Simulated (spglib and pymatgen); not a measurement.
## HfGeMo: one structure

Space group Pnma (No. 62); a = 6.976 Å, b = 3.526 Å, c = 8.309 Å, α = β = γ = 90.00°

```
atom  site  symmetry       x       y       z
----  ----  --------  ------  ------  ------
Hf      4c       .m.  0.0490  0.2500  0.6665
Ge      4c       .m.  0.2517  0.2500  0.3615
Mo      4c       .m.  0.1318  0.2500  0.0621
```

### Question
List the spots of the zero-order Laue zone for the beam along [101].

### Answer
one of each Friedel pair, out to 0.94 1/Å (kinematic intensities, thin crystal, no double diffraction; above 0.5 % of the strongest):

```
hkl      g (1/Å)  d (Å)  I (%)
-------  -------  -----  -----
2 0 -2     0.374  2.671    4.6
2 1 -2     0.470  2.129    1.9
2 -1 -2    0.470  2.129    1.9
3 0 -3     0.562  1.781    2.8
020        0.567  1.763    100
3 1 -3     0.629  1.590    4.0
3 -1 -3    0.629  1.590    4.0
2 2 -2     0.680  1.472    1.7
2 -2 -2    0.680  1.472    1.7
4 0 -4     0.749  1.336    5.2
3 2 -3     0.798  1.253    1.6
3 -2 -3    0.798  1.253    1.6
4 1 -4     0.801  1.249    2.4
4 -1 -4    0.801  1.249    2.4
4 2 -4     0.939  1.065    3.2
4 -2 -4    0.939  1.065    3.2
```

The structure is the DFT-relaxed one (GGA, GGA+U or r2SCAN) of Materials Project entry mp-1095449. (spglib and pymatgen; tolerance 0.01 Å.)
